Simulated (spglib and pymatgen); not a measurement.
A powder of Yb2Ni17 is hexagonal.

Simulated powder pattern, Cu Kα, λ = 1.54184 Å (kinematic, ideal powder, no thermal factors, no anomalous dispersion; the 18 strongest lines at most, above 1 %, up to 2θ = 90°):

| 2θ (°) | I/Imax (%) |
|---|---|
| 27.45 | 8.7 |
| 31.28 | 39 |
| 35.21 | 11 |
| 37.92 | 43 |
| 42.48 | 37 |
| 44.08 | 61 |
| 44.45 | 100 |
| 45.56 | 31 |
| 48.15 | 15 |
| 49.95 | 17 |
| 60.72 | 8.8 |
| 64.39 | 15 |
| 65.25 | 17 |
| 67.32 | 10 |
| 73.05 | 16 |
| 79.96 | 7.7 |
| 81.07 | 17 |
| 83.44 | 19 |

**Question.** What lattice and cell parameters give these lines?

**Answer.** Centring P, a = b = 8.218 Å, c = 7.965 Å, α = β = 90.00°, γ = 120.00°. Lines: 27.45° (2 0 -2 1), 31.28° (1 1 -2 2), 35.21° (2 1 -3 1), 37.92° (3 0 -3 0), 42.48° (2 0 -2 3), 44.08° (2 2 -4 0), 44.45° (3 0 -3 2), 45.56° (0004), 48.15° (2 1 -3 3), 49.95° (2 2 -4 2), 60.72° (3 0 -3 4), 64.39° (4 1 -5 2), 65.25° (2 2 -4 4), 67.32° (3 2 -5 3), 73.05° (3 3 -6 2), 79.96° (4 2 -6 3), 81.07° (6 0 -6 0), 83.44° (3 0 -3 6). The structure behind the pattern has space group P6₃/mmc (No. 194); the lines alone need not fix it.

The structure is the DFT-relaxed one (GGA, GGA+U or r2SCAN) of Materials Project entry mp-1199108. Worked out with spglib and pymatgen to 0.01 Å.
